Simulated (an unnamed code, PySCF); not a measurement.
Caution: the highest occupied level lies above zero, so the state may not be bound. Caution: the restricted solution is unstable towards spin-unrestricted or complex orbitals, so a lower solution exists and this singlet may not be the ground state. This singlet lies 0.25 eV below the relaxed triplet at the level frozen-core CCSD(T)/aug-cc-pVTZ // PBE0-D3(BJ)/def2-TZVPD (unnamed code); other levels give the other order.

Cartesian coordinates (Å):
```xyz
6

B      1.0627    -0.6156    -0.1308
C     -0.4366    -0.0712    -0.0441
H      1.7758     0.3465     0.1899
H     -0.5419     0.8141    -0.7028
H     -1.2364    -0.7720    -0.2964
H     -0.6237     0.2982     0.9842
```
Charge -1, spin multiplicity 1.

Problem. What is the computed HOMO and total energy (PBE0-D3(BJ)/def2-TZVPD (PySCF 2.14.0))?

Solution. 
| Property | Result |
|---|---|
| HOMO | 1.45 eV |
| total energy | -65.1908 Ha |
